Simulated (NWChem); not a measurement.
```
          SMILES  formula       geometry optimised at
-  -------------  -------  --------------------------
A    C=C(F)C(F)F   C3H3F3  B3LYP/6-31G* (spherical d)
B  C(=C(\F)C)/Cl  C3H4ClF  B3LYP/6-31G* (spherical d)
C  C(/F)=C/C(F)F   C3H3F3  B3LYP/6-31G* (spherical d)
D    CC(F)=C(F)F   C3H3F3  B3LYP/6-31G* (spherical d)
```

Question: Rank by dipole moment, lowest first, as NWChem gives it at PBE0/def2-SVP. Flexible species stand in one conformer each, which need not be the lowest.

Answer: B (0.94 D), A (1.58 D), D (1.91 D), C (2.24 D)
